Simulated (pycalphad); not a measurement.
An equivalent pycalphad script:

```python
from pycalphad import Database, equilibrium, calculate, variables as v
import numpy as np
db = Database('COST507.tdb')
comps = ['CR', 'ZN', 'VA']
phases = ['BCC_A2', 'CRZN13', 'CRZN17', 'HCP_ZN', 'LIQUID']
eq = equilibrium(db, comps, phases, {v.X('ZN'): 0.0088, v.T: np.arange(1450, 349, -25), v.P: 101325, v.N: 1}, output=['HM', 'SM'])
```

Source of the numbers: pycalphad with the COST 507 light-alloy database (1999); pressure 1 atm. No gas phase is included, though pure Zn would boil below 1450 K. The database dates from 1999; later assessments differ in places, in temperatures and in the compounds included. Phase fractions are per mole of atoms. Kinetics are ignored, which matters at the lower temperatures.

Results at three of the temperatures:

```
T = 1175.00 K, P = 101325 Pa, N = 1 mol of atoms
G = -47227 J/mol, H = 25266 J/mol, S = 61.70 J/(mol K)  (SER reference)
chemical potentials (J/mol): Cr -46981, Zn -74848
phase             fraction      x(Cr)      x(Zn)
BCC_A2              0.9907     1.0000   3.75e-05
LIQUID              0.0093     0.0532     0.9468
```

```
T = 1100.00 K, P = 101325 Pa, N = 1 mol of atoms
G = -42683 J/mol, H = 22722 J/mol, S = 59.46 J/(mol K)  (SER reference)
chemical potentials (J/mol): Cr -42459, Zn -67896
phase             fraction      x(Cr)      x(Zn)
BCC_A2              0.9909     1.0000   3.92e-05
LIQUID              0.0091     0.0368     0.9632
```

```
T = 875.00 K, P = 101325 Pa, N = 1 mol of atoms
G = -30100 J/mol, H = 15611 J/mol, S = 52.24 J/(mol K)  (SER reference)
chemical potentials (J/mol): Cr -29938, Zn -48283
phase             fraction      x(Cr)      x(Zn)
BCC_A2              0.9912     1.0000   4.57e-05
LIQUID              0.0088     0.0094     0.9906
```

Changes of the phase set, refined by bisection:

| T (K) | phases above | phases below |
|---|---|---|
| 763.6 | BCC_A2 + LIQUID | BCC_A2 + CRZN13 |

Database names, with the compositions (at.%) that they take in these runs: CRZN13: Zn 93 Cr 7. BCC_A2 is bcc.
